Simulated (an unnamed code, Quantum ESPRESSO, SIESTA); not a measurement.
## CoIr (P1, 2 atoms in the cell) computed with different codes at matched settings

Self-consistent single point.

```yaml
crystal:
  lattice:
    - [1.32421, 0.76453, 4.16478]
    - [-1.32421, 0.76453, 4.16478]
    - [0.00000, -1.52907, 4.16478]
  atoms:
    - { symbol: Co, position: [0.01277, 0.99627, 0.98208], spin: 3.0 }
    - { symbol: Ir, position: [0.48723, 0.50373, 0.51792] }
```
(The spins are starting values, not results.)

All programs got the same cell, k-point mesh and kind of occupations, and the same starting moments (in the unnamed code's words: kpoints.mp_grid.grid = 7 7 7; magnetization.spin_polarized = true; scf.occupations.method = fermi_dirac; scf.occupations.width = 0.1 eV); potentials, basis and cutoffs are each program's usual ones.

```csv
code,model,pressure (GPa),largest force (eV/Å),size of the net moment (μB/atom),cutoff
SIESTA,"LDA PW92, numerical atomic orbitals TZP, PseudoDojo LDA standard norm-conserving potentials (rewritten from UPF to PSML)",-13.94,0.886,0.66,grid 300 Ry
unnamed code,"LDA (PW92), PAW files made with PBE",-12.62,0.737,0.61,default
Quantum ESPRESSO,"LDA (PZ), GBRV 1.5 ultrasoft (LDA) pseudopotentials",-11.68,0.761,0.72,50 Ry
```

The spread over the programs that give each value: pressure within 2.26 GPa; largest force within 0.149 eV/Å; size of the net moment within 0.11 μB/atom.

The starting cell comes from a database of computed structures (which also holds hypothetical and non-ambient phases and stackings), without a prior relaxation at this level. Its atoms were displaced at random from the sites of space group no. 166. On the unnamed code's run: Spin-orbit coupling is off. With one magnetic atom in the cell only a parallel order is possible. In the base run, with a pressure of about -13 GPa the cell is away from its equilibrium volume at this level. Without a gap this mesh is coarse (it stands for a supercell whose shortest vector is 19 Å).

Why do the programs differ, and what cannot be compared?

Differences of this kind can come from the potentials, where these differ, and from what each basis and cutoff leave unconverged. The valence holds different numbers of electrons (SIESTA 34, the unnamed code 34, Quantum ESPRESSO 32). The zero of total energies and Fermi levels follows the potentials and each program's conventions, so they are not compared here. SIESTA uses small atom-centred bases, whose incompleteness enters pressures, forces and empty levels differently from a plane-wave cutoff. The unnamed code's pressure is given at a fixed set of plane waves, as the other plane-wave codes print theirs; with its correction for the finite basis it is -12.53 GPa. The same LDA comes in different parametrisations, which differ slightly. Site moments depend on each program's spheres or projections; the total moment of the cell does not. In the pressure, SIESTA (by 1.79) lies more than 1 GPa from the median of the plane-wave programs. In the force vectors, SIESTA (by 0.151) lies more than 0.08 eV/Å from the median of the plane-wave programs.

The shared mesh is coarse (it stands for a supercell whose shortest vector is 19 Å), so the values are not converged in it.

Left out of this page: ABINIT, GPAW and FLEUR (stopped by limits of time or memory).

Keys are those of the unnamed code.
